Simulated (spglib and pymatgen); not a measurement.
```
CELL_PARAMETERS angstrom
     -2.88070     2.88070     5.71849
      2.88070    -2.88070     5.71849
      2.88070     2.88070    -5.71849
ATOMIC_POSITIONS crystal
  Al 0.75000 0.25000 0.50000
  In 0.50000 0.50000 0.00000
  Cu 0.25000 0.75000 0.50000
  Cu 0.00000 0.00000 0.00000
  Se 0.10123 0.10457 0.47000
  Se 0.89543 0.36543 0.99666
  Se 0.63457 0.63123 0.53000
  Se 0.36877 0.89877 0.00334
```

Problem. Compute the reciprocal basis b1, b2, b3 (a_i·b_j = 2π δ_ij).

Solution. rows in 1/Å:
```
0.0000  1.0906  0.5494
1.0906  0.0000  0.5494
1.0906  1.0906  0.0000
```

Zone volume 1.307 Å⁻³.

Problem. How many irreducible k-points remain of a Γ-centred 6×6×6 mesh, with time reversal?

Solution. 36 of 216.

Structure: Materials Project mp-1229046, relaxed with DFT. By spglib and pymatgen, symprec 0.01 Å.
